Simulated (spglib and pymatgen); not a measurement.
Space group R-3c, hexagonal axes (No. 167); a = b = 5.2111 Å, c = 12.4273 Å, α = β = 90.00°, γ = 120.00°

| atom | site | symmetry | x | y | z |
|---|---|---|---|---|---|
| Li | 6b | -3. | 0.0000 | 0.0000 | 0.0000 |
| Ca | 6a | 32 | 0.0000 | 0.0000 | 0.2500 |
| H | 18e | .2 | 0.5516 | 0.5516 | 0.2500 |

List all atoms of the conventional cell.

30 atoms, in fractional coordinates:

```json
[
 {"atom": "Li", "x": "0.0000", "y": "0.0000", "z": "0.0000"},
 {"atom": "Li", "x": "0.0000", "y": "0.0000", "z": "0.5000"},
 {"atom": "Li", "x": "0.3333", "y": "0.6667", "z": "0.1667"},
 {"atom": "Li", "x": "0.3333", "y": "0.6667", "z": "0.6667"},
 {"atom": "Li", "x": "0.6667", "y": "0.3333", "z": "0.3333"},
 {"atom": "Li", "x": "0.6667", "y": "0.3333", "z": "0.8333"},
 {"atom": "Ca", "x": "0.0000", "y": "0.0000", "z": "0.2500"},
 {"atom": "Ca", "x": "0.0000", "y": "0.0000", "z": "0.7500"},
 {"atom": "Ca", "x": "0.3333", "y": "0.6667", "z": "0.4167"},
 {"atom": "Ca", "x": "0.3333", "y": "0.6667", "z": "0.9167"},
 {"atom": "Ca", "x": "0.6667", "y": "0.3333", "z": "0.0833"},
 {"atom": "Ca", "x": "0.6667", "y": "0.3333", "z": "0.5833"},
 {"atom": "H", "x": "0.0000", "y": "0.4484", "z": "0.2500"},
 {"atom": "H", "x": "0.0000", "y": "0.5516", "z": "0.7500"},
 {"atom": "H", "x": "0.1151", "y": "0.3333", "z": "0.5833"},
 {"atom": "H", "x": "0.1151", "y": "0.7817", "z": "0.0833"},
 {"atom": "H", "x": "0.2183", "y": "0.3333", "z": "0.0833"},
 {"atom": "H", "x": "0.2183", "y": "0.8849", "z": "0.5833"},
 {"atom": "H", "x": "0.3333", "y": "0.1151", "z": "0.9167"},
 {"atom": "H", "x": "0.3333", "y": "0.2183", "z": "0.4167"},
 {"atom": "H", "x": "0.4484", "y": "0.0000", "z": "0.2500"},
 {"atom": "H", "x": "0.4484", "y": "0.4484", "z": "0.7500"},
 {"atom": "H", "x": "0.5516", "y": "0.0000", "z": "0.7500"},
 {"atom": "H", "x": "0.5516", "y": "0.5516", "z": "0.2500"},
 {"atom": "H", "x": "0.6667", "y": "0.7817", "z": "0.5833"},
 {"atom": "H", "x": "0.6667", "y": "0.8849", "z": "0.0833"},
 {"atom": "H", "x": "0.7817", "y": "0.1151", "z": "0.4167"},
 {"atom": "H", "x": "0.7817", "y": "0.6667", "z": "0.9167"},
 {"atom": "H", "x": "0.8849", "y": "0.2183", "z": "0.9167"},
 {"atom": "H", "x": "0.8849", "y": "0.6667", "z": "0.4167"}
]
```

Structure: Materials Project mp-1079935, relaxed with DFT. Analysis: spglib and pymatgen, 0.01 Å.
